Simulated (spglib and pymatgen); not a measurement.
# Ge(SbTe2)2 structure problem

```yaml
crystal:
  lattice:
    - [2.14096, 1.23609, 14.85778]
    - [-2.14096, 1.23609, 14.85778]
    - [0.00000, -2.47217, 14.85778]
  atoms:
    - { symbol: Ge, position: [0.61859, 0.61859, 0.61859] }
    - { symbol: Sb, position: [0.12911, 0.12911, 0.12911] }
    - { symbol: Sb, position: [0.37242, 0.37242, 0.37242] }
    - { symbol: Te, position: [0.50110, 0.50110, 0.50110] }
    - { symbol: Te, position: [0.75025, 0.75025, 0.75025] }
    - { symbol: Te, position: [0.99997, 0.99997, 0.99997] }
    - { symbol: Te, position: [0.25355, 0.25355, 0.25355] }
```

Task: Compute the reciprocal basis b1, b2, b3 (a_i·b_j = 2π δ_ij).

Result: rows in 1/Å:
```
 1.4674   0.8472   0.1410
-1.4674   0.8472   0.1410
 0.0000  -1.6944   0.1410
```

Zone volume 1.051 Å⁻³.

Task: Reduce the Γ-centred 6×6×6 Monkhorst–Pack mesh by symmetry and time reversal: how many points are left?

Result: 32 of 216.

Coordinates from mp-1224348 of the Materials Project (computed, not measured). (spglib and pymatgen; tolerance 0.01 Å.)
